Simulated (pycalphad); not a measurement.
CALPHAD calculation (pycalphad, COST 507 light-alloy database (1999)), 1 atm. The data set is of 1999 and partly superseded. Amounts are mole fractions of atoms.

Question: Give the equilibrium state of Zn-25.98Sn (wt.%) at 620 K.

Answer: HCP_ZN, fraction 0.635, with 0.36 Sn wt.%; LIQUID, fraction 0.365, with 58.8 Sn wt.%.

Question: Give the equilibrium state of Zn-25.98Sn (wt.%) at 420 K.

Answer: 
```
T = 420.00 K, P = 101325 Pa, N = 1 mol of atoms
G = -18712 J/mol, H = 3212 J/mol, S = 52.20 J/(mol K)  (SER reference)
chemical potentials (J/mol): Zn -18053, Sn -22120
phase             fraction      x(Zn)      x(Sn)
HCP_ZN              0.8374     0.9999   0.000147
BCT_A5              0.1626     0.0043     0.9957
```

HCP_ZN is hcp (Zn); BCT_A5 is bct (Sn).
